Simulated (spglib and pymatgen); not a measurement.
## HfP2H6O10 in P2₁

Space group P2₁ (No. 4); a = 5.4137 Å, b = 6.6364 Å, c = 12.5312 Å, α = γ = 90.00°, β = 98.93°

```
atom  site  symmetry       x       y       z
----  ----  --------  ------  ------  ------
Hf      2a         1  0.2006  0.2498  0.8748
H       2a         1  0.4889  0.1443  0.3269
H       2a         1  0.4038  0.2868  0.5505
H       2a         1  0.8332  0.3134  0.2891
H       2a         1  0.0478  0.3287  0.5986
H       2a         1  0.1329  0.6531  0.6156
H       2a         1  0.0088  0.3890  0.4752
P       2a         1  0.7599  0.2493  0.0583
P       2a         1  0.3474  0.8281  0.3016
O       2a         1  0.0604  0.7513  0.0261
O       2a         1  0.8052  0.4359  0.1330
O       2a         1  0.8041  0.0598  0.1291
O       2a         1  0.5125  0.7510  0.0005
O       2a         1  0.0792  0.7558  0.2661
O       2a         1  0.4625  0.2617  0.7692
O       2a         1  0.3306  0.0658  0.3072
O       2a         1  0.5774  0.2394  0.5813
O       2a         1  0.7911  0.2843  0.3611
O       2a         1  0.1257  0.4025  0.5443
```

List all atoms of the conventional cell.

38 atoms, in fractional coordinates:

| atom | x | y | z |
|---|---|---|---|
| Hf | 0.2006 | 0.2498 | 0.8748 |
| Hf | 0.7994 | 0.7498 | 0.1252 |
| H | 0.4889 | 0.1443 | 0.3269 |
| H | 0.5111 | 0.6443 | 0.6731 |
| H | 0.4038 | 0.2868 | 0.5505 |
| H | 0.5962 | 0.7868 | 0.4495 |
| H | 0.1668 | 0.8134 | 0.7109 |
| H | 0.8332 | 0.3134 | 0.2891 |
| H | 0.0478 | 0.3287 | 0.5986 |
| H | 0.9522 | 0.8287 | 0.4014 |
| H | 0.1329 | 0.6531 | 0.6156 |
| H | 0.8671 | 0.1531 | 0.3844 |
| H | 0.0088 | 0.3890 | 0.4752 |
| H | 0.9912 | 0.8890 | 0.5248 |
| P | 0.2401 | 0.7493 | 0.9417 |
| P | 0.7599 | 0.2493 | 0.0583 |
| P | 0.3474 | 0.8281 | 0.3016 |
| P | 0.6526 | 0.3281 | 0.6984 |
| O | 0.0604 | 0.7513 | 0.0261 |
| O | 0.9396 | 0.2513 | 0.9739 |
| O | 0.1948 | 0.9359 | 0.8670 |
| O | 0.8052 | 0.4359 | 0.1330 |
| O | 0.1959 | 0.5598 | 0.8709 |
| O | 0.8041 | 0.0598 | 0.1291 |
| O | 0.4875 | 0.2510 | 0.9995 |
| O | 0.5125 | 0.7510 | 0.0005 |
| O | 0.0792 | 0.7558 | 0.2661 |
| O | 0.9208 | 0.2558 | 0.7339 |
| O | 0.4625 | 0.2617 | 0.7692 |
| O | 0.5375 | 0.7617 | 0.2308 |
| O | 0.3306 | 0.0658 | 0.3072 |
| O | 0.6694 | 0.5658 | 0.6928 |
| O | 0.4226 | 0.7394 | 0.4187 |
| O | 0.5774 | 0.2394 | 0.5813 |
| O | 0.2089 | 0.7843 | 0.6389 |
| O | 0.7911 | 0.2843 | 0.3611 |
| O | 0.1257 | 0.4025 | 0.5443 |
| O | 0.8743 | 0.9025 | 0.4557 |

The structure is the DFT-relaxed one (GGA, GGA+U or r2SCAN) of Materials Project entry mp-697913. Worked out with spglib and pymatgen to 0.01 Å.
